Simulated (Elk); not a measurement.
Band structure of RuPt (P1, 2 atoms in the cell).

```
RuPt
1.0
    2.74633     0.00000     0.00000
    0.00000     2.74633     0.00000
    0.00000     0.00000     3.91487
Ru Pt
1 1
Cartesian
 -0.05751   0.00628   0.00800
  1.43067   1.36689   1.94944
```

Method: Elk with PBEsol, all-electron FP-LAPW, Elk's shipped species files, APW+lo basis with extra local orbitals.

Settings: xctype = 22; rgkmax = 7.5; stype = 3; swidth = 0.00367493 Ha; ngridk = 9 9 6; gmaxvr = 14 1/bohr; nxlo = 2; lorbcnd = true; rmtscf = 0.87; lmaxi = 3.

The starting cell comes from a database of computed structures (which also holds hypothetical and non-ambient phases and stackings), without a prior relaxation at this level. Its atoms were displaced at random from the sites of space group no. 123. Spin-orbit coupling is off. Spin polarisation is off. Values depend on the basis (sphere radii, cutoffs, local orbitals), which need not be converged.

Levels in eV from the Fermi level, bands 20 to 27:
```
point     20     21     22     23     24     25    26     27
-----  -----  -----  -----  -----  -----  -----  ----  -----
Γ      -3.19  -1.46  -1.12   0.92   1.10   1.22  2.16  10.60
X      -3.50  -2.69  -2.03  -1.20  -0.36   1.81  3.42  11.13
M       0.23   0.88   1.02   1.03   1.97   2.36  2.44   8.98
Z      -2.51  -2.45  -1.64  -1.33  -0.74  -0.71  0.57  16.33
R      -2.82  -0.37   0.11   0.18   0.49   0.81  1.17   6.06
A      -3.55  -2.29  -0.59   0.21   1.94   6.97  8.21   8.43
```

Bands cross the Fermi level along this path, so the cell is metallic at this level.
